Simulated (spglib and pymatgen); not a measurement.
# ScAg(PSe$_{3}$)$_{2}$: one structure

Space group P-31c (No. 163); a = b = 6.5350 Å, c = 15.1689 Å, α = β = 90.00°, γ = 120.00°

| atom | site | symmetry | x | y | z |
|---|---|---|---|---|---|
| Sc | 2a | 3.2 | 0.0000 | 0.0000 | 0.2500 |
| Ag | 2d | 3.2 | 0.6667 | 0.3333 | 0.2500 |
| P | 4f | 3.. | 0.3333 | 0.6667 | 0.1757 |
| Se | 12i | 1 | 0.0240 | 0.3286 | 0.1331 |

### Question
Which reflections appear in the electron diffraction pattern down [001]?

### Answer
one of each Friedel pair, out to 0.53 1/Å (kinematic intensities, thin crystal, no double diffraction; above 0.5 % of the strongest):

```
hkl     g (1/Å)  d (Å)  I (%)
------  -------  -----  -----
2 -1 0    0.306  3.268    1.0
110       0.306  3.268    1.0
1 -2 0    0.306  3.268    1.0
200       0.353  2.830    3.6
2 -2 0    0.353  2.830    3.6
020       0.353  2.830    3.6
3 -1 0    0.467  2.139    0.6
3 -2 0    0.467  2.139    0.6
210       0.467  2.139    0.6
2 -3 0    0.467  2.139    0.6
120       0.467  2.139    0.6
1 -3 0    0.467  2.139    0.6
300       0.530  1.887    100
3 -3 0    0.530  1.887    100
030       0.530  1.887    100
```

The structure is the DFT-relaxed one (GGA, GGA+U or r2SCAN) of Materials Project entry mp-13383. Analysis: spglib and pymatgen, 0.01 Å.
